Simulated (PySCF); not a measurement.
Gas-phase reaction: 3 borazine + 6 Cl → 2 B3N3Cl3H3 + 3 H2BNH2

Computed with PySCF (xtb for GFN2) and rigid-rotor harmonic-oscillator thermochemistry at 1 bar. † marks an energy on the PBE0/def2-TZVP geometry and frequencies; other levels use their own. MP2 freezes the core. 6-31G* has spherical d functions here. Open shells (unrestricted): Cl (multiplicity 2, electronic degeneracy 6); the rest are closed-shell singlets. GFN2 has no spin-polarisation term. Spin-orbit splitting is ignored; it lowers the true energy and changes the entropy of Cl. B3LYP is the form with VWN-RPA correlation. H2BNH2: computed as isolated molecules; such fragments, hydroxides, amides, oligomers or adducts are transient or little studied in the gas. MP2 isn't extrapolated to the basis-set limit; its ΔH°(298 K) is -1453.2 kJ in def2-SVP and -1554.3 kJ in def2-TZVPP. The harmonic model lacks anharmonicity and excited electronic states, which grow with temperature; levels with a mode under 35 cm⁻¹ are left out. Soft modes under 120 cm⁻¹ make the harmonic entropy rough for B3N3Cl3H3.

ΔH° and ΔS° at 298 K: B3LYP/6-31G* -1358 kJ, -422 J/K; GFN2-xTB -1304 kJ, -415 J/K; HF/6-31G* -963 kJ, -428 J/K; HF/def2-TZVP† -1008 kJ, -424 J/K; MP2/def2-SVP† -1453 kJ, -424 J/K; MP2/def2-TZVPP† -1554 kJ, -424 J/K.

### Question
With the heat capacities included, give log10 K (1 bar) at 500, 600, 800, 1400, 1600 K from B3LYP/6-31G*, GFN2-xTB, HF/6-31G*, HF/def2-TZVP†, MP2/def2-SVP†, MP2/def2-TZVPP†.

### Answer
```
T (K)  B3LYP/6-31G*  GFN2-xTB  HF/6-31G*  HF/def2-TZVP†  MP2/def2-SVP†  MP2/def2-TZVPP†
-----  ------------  --------  ---------  -------------  -------------  ---------------
500           119.9     114.7       78.4           83.2          129.7            140.3
600            96.3      92.0       61.6           65.7          104.4            113.2
800            66.8      63.6       40.6           43.7           72.8             79.4
1400           28.7      27.1       13.6           15.5           32.1             35.8
1600           22.3      21.0        9.1           10.7           25.3             28.6
```
